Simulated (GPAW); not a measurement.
```xyz
6
Lattice="4.3551 -1.6188 0.0000 4.3551 1.6188 0.0000 -3.6086 0.0000 6.4904" Properties=species:S:1:pos:R:3 pbc="T T T"
Nb     4.4173    -0.0182     5.1728
Nb     0.7090    -0.0121     1.2790
P      1.9532    -0.0153     5.8562
P      3.1589     0.0034     0.6613
P     -0.7544     0.0307     3.4288
P      5.8209     0.0114     3.0732
```

Method of the run: LDA (Perdew-Wang 92), GPAW PAW datasets LDA (gpaw-data 1.0.1) (plane waves; GPAW).

The set-up and first iterations of a GPAW log for NbP2 (P1, 6 atoms in the cell):

```
Input parameters:
  convergence: {density: 1e-05}
  kpts: {gamma: True,
         size: (6, 6, 3)}
  maxiter: 120
  mode: {ecut: 600,
         name: pw}
  nbands: -10
  occupations: {name: fermi-dirac,
                width: 0.1}
  symmetry: {symmorphic: False,
             tolerance: 0.0005}

species:
  Nb:
    name: Niobium
    Z: 41.0
    valence: 13
    core: 28
    charge: 0.0
    file: Nb.LDA.gz

    # Using partial waves for Nb as LCAO basis

  P:
    name: Phosphorus
    Z: 15.0
    valence: 5
    core: 10
    charge: 0.0
    file: P.LDA.gz

    # Using partial waves for P as LCAO basis

Reference energy: -244681.483347  # eV

Spin-paired calculation

Convergence criteria:
 Maximum [total energy] change in last 3 cyles: 0.0005 eV / valence electron
 Maximum integral of absolute [dens]ity change: 1e-05 electrons / valence electron
 Maximum integral of absolute [eigenst]ate change: 4e-08 eV^2 / valence electron
   [... lines left out ...]

Density mixing:
  Method: separate
  Backend: pulay
  Linear mixing parameter: 0.05
  old densities: 5
  Damping of long wavelength oscillations: 50

Hamiltonian:
  XC and Coulomb potentials evaluated on a 54*54*84 grid
  External potential:
    NoExternalPotential

Number of atoms: 6
Number of atomic orbitals: 42
Number of bands in calculation: 33
Number of valence electrons: 46
Bands to converge: occupied

Density initialized from atomic densities
  33 bands from LCAO basis set

Atomic positions and initial magnetic moments

Positions:
   0 Nb     4.417335   -0.018218    5.172814    ( 0.0000,  0.0000,  0.0000)
   1 Nb     0.709031   -0.012075    1.279032    ( 0.0000,  0.0000,  0.0000)
   2 P      1.953172   -0.015254    5.856186    ( 0.0000,  0.0000,  0.0000)
   3 P      3.158895    0.003414    0.661272    ( 0.0000,  0.0000,  0.0000)
   4 P     -0.754412    0.030717    3.428821    ( 0.0000,  0.0000,  0.0000)
   5 P      5.820895    0.011416    3.073190    ( 0.0000,  0.0000,  0.0000)

Unit cell:
           periodic     x           y           z      points  spacing
  1. axis:    yes    4.355120   -1.618828    0.000000    27     0.1103
  2. axis:    yes    4.355120    1.618828    0.000000    27     0.1103
  3. axis:    yes   -3.608601    0.000000    6.490438    42     0.1545

  Lengths:   4.646254   4.646254   7.426156
  Angles:  117.096005 117.096005  40.780892

Effective grid spacing dv^(1/3) = 0.1440
     iter     time        total  log10-change:
                         energy   eigst   dens
iter:   1 --:--:--   -53.804091
iter:   2 --:--:--   -53.350707   -1.00  -1.08
iter:   3 --:--:--   -51.984756   -0.97  -1.11
iter:   4 --:--:--   -51.889980   -1.96  -1.27
iter:   5 --:--:--   -51.823825   -1.73  -1.36
iter:   6 --:--:--   -51.946849   -1.58  -1.82
iter:   7 --:--:--   -51.807865   -2.68  -1.76
iter:   8 --:--:--   -51.780672   -2.99  -2.06
iter:   9 --:--:--   -51.764138   -3.02  -2.20
iter:  10 --:--:--   -51.754461   -2.91  -2.41
iter:  11 --:--:--   -51.754937c  -4.48  -2.78
iter:  12 --:--:--   -51.754373c  -4.47  -2.87
iter:  13 --:--:--   -51.753948c  -4.29  -2.91
iter:  14 --:--:--   -51.753926c  -5.24  -3.35
iter:  15 --:--:--   -51.753920c  -6.46  -3.49
iter:  16 --:--:--   -51.753907c  -5.46  -3.52
iter:  17 --:--:--   -51.753909c  -6.79  -3.81
```

Task: How does the run end?

Result: The run converged in 26 iterations. Its thresholds were met; that alone does not show that basis and mesh suffice. It ends on: free energy E − TS (from the program's reference atoms) -51.7644 eV; Fermi level (on the code's own zero) 10.21 eV; pressure 1.95 GPa; largest force (vector length) 1.127 eV/Å. The log goes on:

```
iter:  18 --:--:--   -51.753912c  -7.05  -3.95
iter:  19 --:--:--   -51.753911c  -7.41c -4.03
iter:  20 --:--:--   -51.753909c  -7.27  -4.15
iter:  21 --:--:--   -51.753910c  -6.96  -4.21
iter:  22 --:--:--   -51.753909c  -7.86c -4.45
iter:  23 --:--:--   -51.753909c  -8.28c -4.60
iter:  24 --:--:--   -51.753909c  -8.08c -4.75
iter:  25 --:--:--   -51.753909c  -8.67c -5.00
iter:  26 --:--:--   -51.753909c  -9.62c -5.09c
Converged after 26 iterations.

Dipole moment: (-0.133189, 0.013717, 0.171556) |e|*Ang

Energy contributions relative to reference atoms: (reference = -244681.483347)

Kinetic:        +39.745915
Potential:      -43.750481
External:        +0.000000
XC:             -47.438111
Entropy (-ST):   -0.020979
Local:           -0.300743
SIC:             +0.000000
--------------------------
Free energy:    -51.764398
Extrapolated:   -51.753909

Showing only first 2 kpts
 Kpt  Band  Eigenvalues  Occupancy
  0    21      9.24128    1.99987
  0    22     10.01371    1.74927
  0    23     10.87752    0.00247
  0    24     11.43294    0.00001

  1    21      9.32970    1.99969
  1    22      9.73400    1.98267
  1    23     10.61361    0.03403
  1    24     11.93210    0.00000

Fermi level: 10.20797

No gap
No difference between direct/indirect transitions
Energy (eV): -51.753909

Forces in eV/Ang:
  0 Nb    0.35785    0.37088    0.51259
  1 Nb   -0.96092    0.18212    0.56087
  2 P     0.08743    0.00561   -0.50000
  3 P     0.27505   -0.13585   -0.06477
  4 P     0.34366   -0.29763   -0.43999
  5 P    -0.10295   -0.12508   -0.06855

Stress tensor:
    -0.024923    -0.002322    -0.003270
    -0.002322    -0.000867    -0.000626
    -0.003270    -0.000626    -0.010686
Stress (GPa, Voigt): [-3.9931 -0.1388 -1.7122 -0.1003 -0.524  -0.3721]
```

For comparison: a first run was changed to give this one (lattice scaled by 0.98), and from it to this one the free energy falls by 19.9 meV/atom, the pressure goes from -8.19 to 1.95 GPa and the largest force goes from 0.991 to 1.127 eV/Å.

The starting cell comes from a database of computed structures (which also holds hypothetical and non-ambient phases and stackings), without a prior relaxation at this level. Its atoms were displaced at random from the sites of space group no. 12. For this run, on top of that: lattice scaled by 0.98. Spin polarisation is off. Forces in this geometry exceed 1 eV/Å.

The run was DFT LDA (Perdew-Wang 92), plane waves, GPAW PAW datasets LDA (gpaw-data 1.0.1). Main settings of its input:

```
key                             value
-------------------  ----------------
mode                               pw
ecut                           600 eV
xc                                LDA
kpts                            6 6 3
mesh shift (steps)              0 0 0
occupations.name          fermi-dirac
occupations.width              0.1 eV
nbands                            -10
convergence.density  1e-05 e/electron
symmetry.symmorphic             false
symmetry.tolerance             0.0005
maxiter                           120
```
